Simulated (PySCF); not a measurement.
Gas-phase reaction: 6 CH₃SiH₂ = c-Si₃H₆ + 3 (CH₃)₂Si + 3 H₂

Energies from PySCF (xtb for GFN2), thermal terms from the rigid-rotor harmonic-oscillator model, ideal gas at 1 bar. † marks an energy on the PBE0/def2-TZVP geometry and frequencies; other levels use their own. CCSD(T) freezes the core. 6-31G* has spherical d functions here. Open shells (unrestricted): CH₃SiH₂ (multiplicity 2); the rest are closed-shell singlets. GFN2 has no spin-polarisation term. B3LYP is the form with VWN-RPA correlation. CH₃SiH₂, c-Si₃H₆, (CH₃)₂Si: computed as isolated molecules; such fragments, hydroxides, amides, oligomers or adducts are transient or little studied in the gas. CCSD(T) isn't extrapolated to the basis-set limit.

| level | ΔH°(298 K), kJ |
|---|---|
| B3LYP/6-31G* | (withheld) |
| B3LYP/def2-TZVP† | -96 |
| BLYP/def2-TZVP† | -124 |
| CCSD(T)/def2-TZVPP† | (withheld) |
| GFN2-xTB | (withheld) |
| HF/def2-TZVP† | 175 |
| PBE/def2-SVP | (withheld) |
| PBE0/def2-QZVP† | -77 |
| ωB97X-V/def2-TZVP† | -129 |

Problem. Complete the blanks.

Solution. 
- B3LYP/6-31G*, ΔH°(298 K), kJ: -97
- CCSD(T)/def2-TZVPP†, ΔH°(298 K), kJ: -136
- GFN2-xTB, ΔH°(298 K), kJ: -41
- PBE/def2-SVP, ΔH°(298 K), kJ: -98
